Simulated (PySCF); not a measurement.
Gas-phase reaction: 2 AlCl3 + AlCH3 + 3 C2H4 = 3 Al(CH3)Cl2 + 2 C2H3 (vinyl)

Computed with PySCF and rigid-rotor harmonic-oscillator thermochemistry at 1 bar. † marks an energy on the PBE0/def2-TZVP geometry and frequencies; other levels use their own. 6-31G* has spherical d functions here. Open shells (unrestricted): C2H3 (vinyl) (multiplicity 2); the rest are closed-shell singlets. B3LYP is the form with VWN-RPA correlation. Methyl groups turn as free rotors in Al(CH3)Cl2. AlCH3, Al(CH3)Cl2: computed as isolated molecules; such fragments, hydroxides, amides, oligomers or adducts are transient or little studied in the gas. The harmonic model lacks anharmonicity and excited electronic states, which grow with temperature; levels with a mode under 35 cm⁻¹ are left out.

| level | ΔE electronic, kJ | ΔH°(298 K), kJ | ΔS°(298 K), J/K | ΔG°(1600 K), kJ |
|---|---|---|---|---|
| B3LYP/6-31G* | 155 | 138 | -55 | 205 |
| BLYP/def2-TZVP† | 170 | 152 | -54 | 216 |
| PBE/def2-SVP | 138 | 121 | -55 | 186 |
| PBE0/def2-QZVP† | 128 | 110 | -54 | 174 |
| PBE0/def2-SVP† | 124 | 105 | -54 | 169 |
| PBE0/def2-TZVP | 130 | 112 | -54 | 176 |
| r2SCAN/def2-TZVP† | 93 | 75 | -54 | 139 |
| ωB97M-V/def2-TZVP† | 158 | 140 | -54 | 204 |
| ωB97X-V/def2-TZVP† | 141 | 123 | -54 | 187 |
ΔH° is lowest at r2SCAN/def2-TZVP† and highest at BLYP/def2-TZVP†. No reference value is set beside these.
